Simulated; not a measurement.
The program is run on InSe (P6_3/mmc, 8 atoms in the cell), and the run fails. The aim is a self-consistent single point with DFT, revPBE, plane waves, PAW files made with PBE.

Cell that was meant: a = 4.0446 Å, b = 4.0446 Å, c = 17.4406 Å, α = 90.00°, β = 90.00°, γ = 120.00°.

Part of the input:

Input for the program:
```yaml
kpoints:
  mp_grid: { grid: [6, 6, 2] }
hamiltonian:
  xc: hse
  pseudopotentials: { paw: { folder: ./paw }, kind: paw }
scf:
  occupations: { method: gaussian, width: 0.0007 Ry }
```

Output, abridged:

```
Error: YAML parse error: error: line 19 column 7: hamiltonian.xc: unknown variant `hse`, expected one of `lda`, `lda-pw`, `pw92`, `pbe`, `pbesol`, `rpbe`, `revpbe`, `blyp`, `pbe0`, `revpbe0`, `b3lyp`, `b3lyp5`, `hse06`, `wpbeh`, `hiss`, `lc_wpbe`, `cam_b3lyp`, `hf`, `r2scan`, `r2scanh`, `r2scan0`, `r2scan50`
  --> <input>:19:7
   |
17 |   mp_grid: { grid: [6, 6, 2] }
18 | hamiltonian:
19 |   xc: hse
   |       ^ hamiltonian.xc: unknown variant `hse`, expected one of `lda`, `lda-pw`, `pw92`, `pbe`, `pbesol`, `rpbe`, `revpbe`, `blyp`, `pbe0`, `revpbe0`, [...]
20 |   pseudopotentials: { paw: { folder: ./paw }, kind: paw }
21 | scf:
   |
```

### Question
From the messages shown, name the fault and mend the input.

### Answer
The fault is a value that the program does not know. The key takes a closed list of words, and names differ between codes. To fix it, use one of the words that the key accepts. The program stopped before any SCF iteration.

The sound input it was made from differs as follows (other fixes are possible):
```diff
-  xc: hse
+  xc: revpbe
```

With that input, the run converged in 10 iterations: free energy E − TS (on the zero of these files) -44313.4640 eV; top of the valence band (on the code's own zero) 6.44 eV; gap on the k-point mesh 0.63 eV; pressure 2.71 GPa; largest force (vector length) 0.234 eV/Å (DFT, revPBE, plane waves, PAW files made with PBE).

On the sound input: the starting cell comes from a database of computed structures (which also holds hypothetical and non-ambient phases and stackings), without a prior relaxation at this level. Its lattice was rescaled by a random factor within 2.5 % of one. The program's pressure includes its estimate of the finite-basis (Pulay) stress.
